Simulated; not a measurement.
**Si (diamond structure), cut as (111) film, 6 layers, monochloride, Cl-ended, Si6Cl2: energy against strain**

The numbers are results of PBE (plane waves to 420 eV, PAW), not measurements.

Model cells with vacuum, atoms relaxed in the symmetry of the start, in-plane lattice strained and held; no spin polarisation, no spin-orbit coupling. Energies count from the lowest member. All 7 runs at hand. Cells whose bonds changed on relaxing are not counted.

```csv
strain ε (%),energy (meV/atom),fit,residual
-4.0,46.3,45.9,0.4
-2.0,13.4,14.1,-0.7
-1.0,4.4,4.8,-0.4
0.0,0.0,-0.2,0.2
1.0,0.0,-0.8,0.8
4.0,23.5,23.7,-0.2
```

Least squares on these 6 rows with a + b·ε + c·ε² gives a = -0.1777, b = -2.770, c = 2.188; the standard error (residuals over rows less coefficients) is 0.70 meV/atom. The parabola has its minimum at ε = 0.6 %.

Task: One run of the series is withheld: strain ε (%) 2.0. What does the fit predict for it, and what does the run give?

Result: The fit gives 3.0 meV/atom; the run gives 4.1 meV/atom. The fit is low by 1.1 meV/atom, within twice its standard error.
